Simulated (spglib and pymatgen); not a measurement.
Er₅S₇: a form to analyse

Space group C2/m (No. 12); a = 12.6661 Å, b = 3.7532 Å, c = 11.4865 Å, α = 90.00°, β = 104.56°, γ = 90.00°

```json
[
 {"atom": "Er", "site": "2a", "symmetry": "2/m", "x": "0.0000", "y": "0.0000", "z": "0.0000"},
 {"atom": "Er", "site": "4i", "symmetry": "m", "x": "0.1114", "y": "0.0000", "z": "0.4215"},
 {"atom": "Er", "site": "4i", "symmetry": "m", "x": "0.3001", "y": "0.0000", "z": "0.1876"},
 {"atom": "S", "site": "2d", "symmetry": "2/m", "x": "0.0000", "y": "0.5000", "z": "0.5000"},
 {"atom": "S", "site": "4i", "symmetry": "m", "x": "0.1589", "y": "0.5000", "z": "0.0513"},
 {"atom": "S", "site": "4i", "symmetry": "m", "x": "0.0412", "y": "0.0000", "z": "0.7852"},
 {"atom": "S", "site": "4i", "symmetry": "m", "x": "0.2590", "y": "0.0000", "z": "0.6470"}
]
```

Question: Compute the powder pattern for Mo Kα radiation (λ = 0.71073 Å).

Answer: Simulated powder pattern, Mo Kα, λ = 0.71073 Å (kinematic, ideal powder, no thermal factors, no anomalous dispersion; the 30 strongest lines at most, above 1 %, up to 2θ = 45°):

| 2θ (°) | d (Å) | I/Imax (%) | hkl |
|---|---|---|---|
| 11.08 | 3.683 | 100 | (202) |
| 11.34 | 3.597 | 90 | (-2 0 3) |
| 11.37 | 3.589 | 31 | (110) |
| 12.20 | 3.344 | 41 | (111) |
| 12.89 | 3.166 | 48 | (-4 0 1) |
| 13.07 | 3.122 | 25 | (-1 1 2) |
| 14.60 | 2.796 | 41 | (-3 1 1) |
| 14.77 | 2.764 | 23 | (310) |
| 15.34 | 2.662 | 59 | (-3 1 2) |
| 15.82 | 2.582 | 46 | (311) |
| 16.87 | 2.422 | 19 | (-3 1 3) |
| 17.93 | 2.280 | 29 | (-1 1 4) |
| 18.39 | 2.223 | 29 | (005) |
| 19.27 | 2.123 | 38 | (114) |
| 19.94 | 2.053 | 22 | (510) |
| 20.67 | 1.981 | 15 | (-5 1 3) |
| 21.04 | 1.947 | 16 | (511) |
| 21.27 | 1.925 | 27 | (601) |
| 21.59 | 1.897 | 18 | (-3 1 5) |
| 21.69 | 1.888 | 29 | (-6 0 4) |
| 21.83 | 1.877 | 35 | (020) |
| 22.26 | 1.841 | 15 | (404) |
| 24.54 | 1.672 | 27 | (222) |
| 24.67 | 1.664 | 25 | (-2 2 3) |
| 25.43 | 1.614 | 18 | (-4 2 1) |
| 25.95 | 1.583 | 15 | (-8 0 2) |
| 28.69 | 1.434 | 20 | (025)+(406) |
| 30.67 | 1.344 | 18 | (621) |
| 30.97 | 1.331 | 20 | (-6 2 4) |
| 34.16 | 1.210 | 17 | (-8 2 2)+(-10 0 5) |

Coordinates from mp-1095508 of the Materials Project (computed, not measured). By spglib and pymatgen, symprec 0.01 Å.
